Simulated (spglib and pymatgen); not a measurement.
## Y4InIr in F-43m

```cif
data_In16Ir16Y64
_chemical_formula_sum 'Y64 In16 Ir16'
_space_group_name_H-M_alt 'F-43m'
_space_group_IT_number 216
_space_group_name_Hall 'F -4 2 3'
_cell_length_a 13.69855
_cell_length_b 13.69855
_cell_length_c 13.69855
_cell_angle_alpha 90.000
_cell_angle_beta 90.000
_cell_angle_gamma 90.000
loop_
_atom_site_label
_atom_site_type_symbol
_atom_site_symmetry_multiplicity
_atom_site_Wyckoff_symbol
_atom_site_fract_x
_atom_site_fract_y
_atom_site_fract_z
_atom_site_occupancy
Y1 Y 24 g 0.05812 0.25000 0.25000 1
Y2 Y 24 f 0.00000 0.00000 0.19080 1
Y3 Y 16 e 0.59877 0.59877 0.59877 1
In1 In 16 e 0.83309 0.83309 0.83309 1
Ir1 Ir 16 e 0.39072 0.39072 0.39072 1
```

Task: Do the factor-group analysis of the Γ-point phonons.

Result: Point group -43m, 24 atoms in the primitive cell, 72 modes. Γ = 5A1 + 5E + 7T1 + 12T2. Acoustic: T2. IR active: 11T2. Raman active: 5A1 + 5E + 11T2. Silent: 7T1. (Labels as in phonopy's character tables, standard setting.)

Task: State what symmetry allows for the dielectric, piezoelectric and elastic tensors.

Result: 
- Point group = -43m
- Centre of inversion = no
- Chiral (Sohncke) group = no
- Spontaneous polarisation = forbidden
- Dielectric tensor = 1 independent; non-zero ε11, ε22, ε33
- Piezoelectric tensor = 1 independent; non-zero d14, d25, d36
- Elastic tensor = 3 independent; non-zero C11, C12, C13, C22, C23, C33, C44, C55, C66

(Cartesian frame: a along x, b in the xy plane; Voigt indices.)

Coordinates from mp-672679 of the Materials Project (computed, not measured). (spglib and pymatgen; tolerance 0.01 Å.)
